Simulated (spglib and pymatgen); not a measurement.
```
Ti2Cr4Si5
1.0
   -3.69109     7.84318     2.37758
    3.69109    -7.84318     2.37758
    3.69109     7.84318    -2.37758
Ti Cr Si
4 8 10
Direct
  0.64183   0.61549   0.25732
  0.35817   0.38451   0.74268
  0.85817   0.11549   0.97366
  0.14183   0.88451   0.02634
  0.94206   0.25000   0.69206
  0.05794   0.75000   0.30794
  0.55794   0.25000   0.30794
  0.44206   0.75000   0.69206
  0.93604   0.74865   0.68469
  0.06396   0.25135   0.31531
  0.56396   0.24865   0.81261
  0.43604   0.75135   0.18739
  0.78739   0.79205   0.57944
  0.21261   0.20795   0.42056
  0.71261   0.29205   0.00466
  0.28739   0.70795   0.99534
  0.25000   0.25000   0.00000
  0.75000   0.75000   0.00000
  0.56418   0.91857   0.48275
  0.43582   0.08143   0.51725
  0.93582   0.41857   0.35439
  0.06418   0.58143   0.64561
```

### Question
Find the space group, the conventional cell and the occupied Wyckoff positions.

### Answer
Orthorhombic, point group mmm, Pearson symbol oI44; the primitive cell holds 22 atoms. Sites, in one of the equivalent choices of origin:

Space group Ibam (No. 72); a = 7.382 Å, b = 15.686 Å, c = 4.755 Å, α = β = γ = 90.00°

```tsv
atom	site	symmetry	x	y	z
Ti	8j	..m	0.3845	0.3582	0.0000
Cr	8g	.2.	0.0000	0.3079	0.2500
Cr	8j	..m	0.2513	0.0640	0.0000
Si	8j	..m	0.2080	0.2126	0.0000
Si	4a	222	0.0000	0.0000	0.2500
Si	8j	..m	0.0814	0.4358	0.0000
```

Coordinates from mp-1208248 of the Materials Project (computed, not measured). Worked out with spglib and pymatgen to 0.01 Å.
